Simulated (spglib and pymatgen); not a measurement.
This cell was written in a non-standard basis with a shifted origin.

```cif
data_H4Ce4Ni4Sn4
_chemical_formula_sum 'Ce4 H4 Ni4 Sn4'
_space_group_name_H-M_alt 'P 1'
_space_group_IT_number 1
_cell_length_a 4.37312
_cell_length_b 8.30375
_cell_length_c 8.44727
_cell_angle_alpha 90.000
_cell_angle_beta 58.822
_cell_angle_gamma 90.000
loop_
_space_group_symop_operation_xyz
  'x, y, z'
loop_
_atom_site_label
_atom_site_type_symbol
_atom_site_fract_x
_atom_site_fract_y
_atom_site_fract_z
_atom_site_occupancy
Ce1 Ce 0.79002 0.39501 0.44314 1
Ce2 Ce 0.31094 0.77879 0.42222 1
Ce3 Ce 0.81094 0.89501 0.92222 1
Ce4 Ce 0.29002 0.27879 0.94314 1
H1 H 0.24228 0.00616 0.99088 1
H2 H 0.85868 0.16764 0.87448 1
H3 H 0.35868 0.50616 0.37448 1
H4 H 0.74228 0.66764 0.49088 1
Ni1 Ni 0.58422 0.48438 0.14894 1
Ni2 Ni 0.08422 0.18942 0.64894 1
Ni3 Ni 0.01674 0.98438 0.21642 1
Ni4 Ni 0.51674 0.68942 0.71642 1
Sn1 Sn 0.63181 0.01424 0.60135 1
Sn2 Sn 0.46915 0.15956 0.26401 1
Sn3 Sn 0.13181 0.65956 0.10135 1
Sn4 Sn 0.96915 0.51424 0.76401 1
```

Q: Determine the space group and list the independent atoms.

A: Orthorhombic, point group mmm, Pearson symbol oP16; the primitive cell holds 16 atoms. Sites, in one of the equivalent choices of origin:

Space group Pnma (No. 62); a = 7.2272 Å, b = 4.3731 Å, c = 8.3037 Å, α = 90.00°, β = 90.00°, γ = 90.00°

```tsv
atom	site	symmetry	x	y	z
Ce	4c	.m.	0.0105	0.7500	0.3081
Ni	4c	.m.	0.2163	0.2500	0.1025
Sn	4c	.m.	0.3313	0.2500	0.4273
H	4c	.m.	0.4418	0.2500	0.0807
```

The structure is the DFT-relaxed one (GGA, GGA+U or r2SCAN) of Materials Project entry mp-643790. Analysis: spglib and pymatgen, 0.01 Å.
